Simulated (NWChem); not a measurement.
System: C3H4OSe; SMILES C=C1OC[Se]1

NWChem input:

```
start job
memory heap 200 mb stack 900 mb global 1100 mb
geometry units angstroms noautosym nocenter noautoz
  C     -1.199889     1.963525     0.000000
  C     -0.269573     1.013959     0.000000
  O      1.081881     1.183372     0.000000
  C      1.538900    -0.152504     0.000000
  Se    -0.286603    -0.903524     0.000000
  H     -2.257203     1.702321     0.000000
  H     -0.902474     3.013971     0.000000
  H      2.112406    -0.392192    -0.907938
  H      2.112406    -0.392192     0.907938
end
basis spherical
  * library 6-31g*
end
dft
  xc hfexch
  iterations 150
end
property
  shielding 8 1 2 3 4 5 6 7 8
  efieldgrad
end
task dft property
```

All runs use the structure optimised with PBE0/def2-SVP.

GIAO values for the isolated, static molecule; σ is the absolute isotropic shielding, δ = σ(reference) − σ with the isolated reference molecule computed at the same levels (13C: tetramethylsilane, 1H: tetramethylsilane, 17O: water). Spin-orbit effects, on the heavy nuclei and on their neighbours, are missing.

Atoms are numbered as in the input.

Q: Predict the main results of this run. (Hartree-Fock/6-31G* (spherical d), GIAO.) Quantities: δ C1 (ppm); δ C2 (ppm); δ O3 (ppm); δ C4 (ppm); σ Se5 (ppm); δ H6 (ppm); δ H7 (ppm).

A: 
| Item | Value |
|---|---|
| δ C1 (ppm) | 91.3 |
| δ C2 (ppm) | 158.2 |
| δ O3 (ppm) | 123.5 |
| δ C4 (ppm) | 58.0 |
| σ Se5 (ppm) | 1532.6 |
| δ H6 (ppm) | 3.84 |
| δ H7 (ppm) | 4.88 |
